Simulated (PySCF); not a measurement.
Ligand exchange on a metal centre used in film growth or etching (W F-CH3). Gas-phase values, no solvent. One relaxed conformer stands for each flexible species; it need not be the lowest.

The HOMO–LUMO gap from two functionals at the same geometries (r2SCAN-D4/def2-SVP), both in PySCF: PBE-D3(BJ)/def2-TZVP and B3LYP-D3(BJ)/def2-TZVP. B3LYP has the VWN-RPA correlation part, as in Gaussian. 

| species | PBE-D3(BJ)/def2-TZVP (eV) | B3LYP-D3(BJ)/def2-TZVP (eV) |
|---|---|---|
| 1 of 6 F replaced by CH3 ([W(F)5(CH3)]) | 3.40 | 5.17 |
| 2 of 6 F replaced by CH3 ([W(F)4(CH3)2]) | 2.82 | 4.60 |
| 3 of 6 F replaced by CH3 ([W(F)3(CH3)3]) | 2.77 | 4.54 |
| 4 of 6 F replaced by CH3 ([W(F)2(CH3)4]) | 3.11 | 4.86 |

Over these rows, drawn at random from the members with no instability flagged (it was tested for open shells, ions and some series alone), PBE minus B3LYP-D3(BJ): mean -1.77 eV, from -1.78 eV to -1.76 eV.
